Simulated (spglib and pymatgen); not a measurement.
# SmAl8SiAu4: a form to analyse

Space group I4/mmm (No. 139); a = b = 5.998 Å, c = 28.575 Å, α = β = γ = 90.00°

```tsv
atom	site	symmetry	x	y	z
Sm	4d	-4m2	0.0000	0.5000	0.2500
Al	16m	..m	0.2503	0.2503	0.1563
Al	16m	..m	0.2501	0.2501	0.0524
Si	4e	4mm	0.0000	0.0000	0.2922
Au	4e	4mm	0.0000	0.0000	0.2071
Au	2a	4/mmm	0.0000	0.0000	0.0000
Au	8g	2mm.	0.0000	0.5000	0.1049
Au	2b	4/mmm	0.0000	0.0000	0.5000
```

**Question.** Which reflections appear in the electron diffraction pattern down [111]?

**Answer.** one of each Friedel pair, out to 0.63 1/Å (kinematic intensities, thin crystal, no double diffraction; above 0.5 % of the strongest):

| hkl | g (1/Å) | d (Å) | I (%) |
|---|---|---|---|
| 1 -1 0 | 0.236 | 4.241 | 1.4 |
| 2 0 -2 | 0.341 | 2.935 | 4.2 |
| 0 2 -2 | 0.341 | 2.935 | 4.2 |
| 2 -2 0 | 0.472 | 2.120 | 100 |
| 3 1 -4 | 0.546 | 1.833 | 8.3 |
| 1 3 -4 | 0.546 | 1.833 | 8.3 |
| 3 2 -5 | 0.626 | 1.597 | 0.5 |
| 2 3 -5 | 0.626 | 1.597 | 0.5 |

Coordinates from mp-1208872 of the Materials Project (computed, not measured). Worked out with spglib and pymatgen to 0.01 Å.
